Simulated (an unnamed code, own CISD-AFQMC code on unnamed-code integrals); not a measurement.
CHF, SMILES `[CH]F` (excited triplet) (charge 0, multiplicity 3). This triplet is an excited state, 0.67 eV above the relaxed singlet at the level composite: frozen-core CCSD(T) with HF/cc-pV5Z and the correlation energy extrapolated as X^-3 from cc-pVQZ and cc-pV5Z, plus phaseless AFQMC minus CCSD(T) in cc-pVTZ // PBE0-D3(BJ)/def2-TZVP (unnamed code).

Z-matrix (Å, degrees):
```
C
F 1 1.3048
H 1 1.0888 2 121.84
```
Charge 0, spin multiplicity 3.

Frozen-core correlation energies in cc-pVTZ at a geometry from PBE0-D3(BJ)/def2-TZVP, on an HF energy of -137.82124 Ha (<S^2> = 2.01). Wave-function levels are from the unnamed code, the walk from an own CISD-AFQMC code on the unnamed code integrals (time step 0.005/Ha, trial state from CCSD amplitudes, largest double 0.02).

| level | correlation energy (mHa) |
|---|---|
| MP2 | -359.6 |
| CCSD | -373.2 |
| CCSD(T) | -384.7 |

Task: What correlation energy does phaseless AFQMC give, and where does it lie among these levels?

Result: -385.1 ± 0.2 mHa (one standard error). AFQMC minus each level: MP2 -25.5 mHa, CCSD -11.9 mHa, CCSD(T) -0.4 mHa.
